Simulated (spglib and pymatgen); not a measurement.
**SmTlSe2: one structure**

Space group R-3m, hexagonal axes (No. 166); a = 4.2579 Å, b = 4.2579 Å, c = 23.1654 Å, α = 90.00°, β = 90.00°, γ = 120.00°

```
atom  site  symmetry       x       y       z
----  ----  --------  ------  ------  ------
Sm      3a       -3m  0.0000  0.0000  0.0000
Tl      3b       -3m  0.0000  0.0000  0.5000
Se      6c        3m  0.0000  0.0000  0.2637
```

Q: List the spots of the zero-order Laue zone for the beam along [011].

A: one of each Friedel pair, out to 0.81 1/Å (kinematic intensities, thin crystal, no double diffraction; above 0.5 % of the strongest):

```tsv
hkl	g (1/Å)	d (Å)	I (%)
0 1 -1	0.275	3.642	0.8
0 2 -2	0.549	1.821	17
3 -1 1	0.719	1.391	0.7
3 -2 2	0.723	1.384	11
300	0.814	1.229	100
```

Structure: Materials Project mp-999137, relaxed with DFT. Analysis: spglib and pymatgen, 0.01 Å.
